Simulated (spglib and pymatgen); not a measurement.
# Sm2EuBeO5 in P2₁/c

```cif
data_Be4Eu4O20Sm8
_chemical_formula_sum 'Sm8 Eu4 Be4 O20'
_space_group_name_H-M_alt 'P21/c'
_space_group_IT_number 14
_space_group_name_Hall '-P 2ybc'
_cell_length_a 7.21523
_cell_length_b 6.56484
_cell_length_c 9.54023
_cell_angle_alpha 90.000
_cell_angle_beta 90.394
_cell_angle_gamma 90.000
loop_
_space_group_symop_operation_xyz
  'x, y, z'
  '-x, -y, -z'
  '-x, y+1/2, -z+1/2'
  'x, -y+1/2, z+1/2'
loop_
_atom_site_label
_atom_site_type_symbol
_atom_site_symmetry_multiplicity
_atom_site_Wyckoff_symbol
_atom_site_fract_x
_atom_site_fract_y
_atom_site_fract_z
_atom_site_occupancy
Sm1 Sm 4 e 0.24960 0.09490 0.47770 1
Sm2 Sm 4 e 0.52250 0.08110 0.17610 1
Eu1 Eu 4 e 0.02080 0.58020 0.32730 1
Be1 Be 4 e 0.25390 0.80700 0.09980 1
O1 O 4 e 0.26800 0.02070 0.00940 1
O2 O 4 e 0.27280 0.33370 0.22070 1
O3 O 4 e 0.05980 0.69300 0.06660 1
O4 O 4 e 0.55690 0.18330 0.43100 1
O5 O 4 e 0.73260 0.36640 0.22590 1
```

How many optical modes are there at Γ, of which symmetry, and which show in IR and Raman spectra?

Point group 2/m, 36 atoms in the primitive cell, 108 modes. Γ = 27Ag + 27Bg + 27Au + 27Bu. Acoustic: Au + 2Bu. IR active: 26Au + 25Bu. Raman active: 27Ag + 27Bg. Silent: none. (Labels as in phonopy's character tables, standard setting.)

The structure is the DFT-relaxed one (GGA, GGA+U or r2SCAN) of Materials Project entry mp-560512. Analysis: spglib and pymatgen, 0.01 Å.
